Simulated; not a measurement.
Unnamed-code run on Bi2Te3 (R3m, 5 atoms in the cell): self-consistent single point.

Method: PBE, harder PAW files (source: dft) (plane waves; the unnamed code).

```
Bi2Te3
1.0
   10.29289    -2.20095     0.00000
   10.29289     2.20095     0.00000
    9.82226     0.00000     3.78299
Bi Te
2 3
Direct
  0.40163   0.40163   0.40163
  0.60000   0.60000   0.60000
  0.00000   0.00000   0.00000
  0.21000   0.21000   0.21000
  0.79000   0.79000   0.79000
```

Reference input (self-consistent single point, DFT, PBE, plane waves, default PAW files): basis.ecutwfc = 420 eV; kpoints.mp_grid.grid = 3 3 3; hamiltonian.xc = pbe; hamiltonian.pseudopotentials = {kind: paw} (the program's default PAW files); scf.occupations.method = fermi_dirac; scf.occupations.width = 0.01 eV. This run's input differs from it in these lines:

Input for the unnamed code:
```diff
@@ -12,3 +12,3 @@
 basis:
-  ecutwfc: 420.0
+  ecutwfc: 1280.0
 kpoints:
@@ -20,2 +20,3 @@
     kind: paw
+    source: dft
 scf:
```

Output (repeated stretches shortened):

```
SCF iter   1: F=—  HF=-53095.321787 eV  |F-HF|=—  |Δ(HF+E_count)|=         —  Δρ=1.57e-2  dr2=6.83e-1  ethr=3.10e-3  ⟨swp⟩=8.7  Hψ=1407  notcnv=0
all-band conjugate gradients solve this SCF's bands
preconditioner: auto → Resta (q_TF=auto, 2.468 Å⁻¹)
SCF iter   2: F=—  HF=-53095.211287 eV  |F-HF|=—  |Δ(HF+E_count)|=   1.11e-1  Δρ=8.68e-3  dr2=1.40e-1  ethr=7.26e-4  ⟨swp⟩=3.0  Hψ=550  notcnv=0  defer=18
   [... lines left out ...]
SCF iter   6: F=—  HF=-53095.203695 eV  |F-HF|=—  |Δ(HF+E_count)|=   1.81e-4  Δρ=1.12e-4  dr2=5.31e-5  ethr=3.67e-7  ⟨swp⟩=2.0  Hψ=540  notcnv=0  defer=18
SCF iter   7: F=—  HF=-53095.203619 eV  |F-HF|=—  |Δ(HF+E_count)|=   7.61e-5  Δρ=4.81e-5  dr2=1.71e-5  ethr=5.65e-8  ⟨swp⟩=2.0  Hψ=419  notcnv=0  defer=18
SCF iter   8: F=—  HF=-53095.203625 eV  |F-HF|=—  |Δ(HF+E_count)|=   6.83e-6  Δρ=1.75e-5  dr2=6.78e-7  ethr=1.82e-8  ⟨swp⟩=2.0  Hψ=396  notcnv=0  defer=18
SCF iter   9: F=-53095.203626 eV  HF=-53095.203626 eV  |F-HF|=2.83e-8  |Δ(HF+E_count)|=   7.84e-7  Δρ=5.14e-6  dr2=5.28e-8  ethr=1.06e-10  ⟨swp⟩=15.8  Hψ=2166  notcnv=0
SCF 1 converged in 9 iterations: F = -53095.203626 eV  dr2 = 5.28e-8
Free energy (F): -53095.203626 eV
Internal energy: -53095.203626 eV  (E = F + TS)
E sigma→0 (E₀):  -53095.203626 eV
Fermi energy:    10.238880 eV
--- Forces (eV/Å), atoms counted from 1 ---
  atom   1  Bi    -0.30135562    -0.00000000    -0.03749098
  atom   2  Bi     0.09870671     0.00000000     0.01227988
  atom   3  Te     0.03893750    -0.00000000     0.00484413
  atom   4  Te     0.10759206     0.00000000     0.01338529
  atom   5  Te     0.05612176     0.00000000     0.00698198
--- Stress (GPa, compression-positive) ---
        0.960613      -0.000000      -0.135281
       -0.000000       2.048012       0.000000
       -0.135281       0.000000       2.031182
  P = ⅓ Tr σ = 1.6799 GPa (16.799 kbar)
  The stress holds the Pulay correction. Without it, at fixed plane waves, as pw.x and ABINIT print it: P = 1.6784 GPa
```

The run converged in 9 iterations. Against the reference run the pressure moves little (1.65 to 1.68 GPa), the largest force moves little (0.302 to 0.304 eV/Å) and the gap on the mesh hardly changes (0.309 to 0.311 eV).

The starting cell has typed, rounded lattice constants, without a prior relaxation at this level. Its lattice was rescaled by up to half a per cent. One atom was moved a little off its site on purpose. Spin-orbit coupling is off. The unnamed code's pressure includes its estimate of the finite-basis (Pulay) stress.

Cost on one core of a shared machine: roughly 30 s.
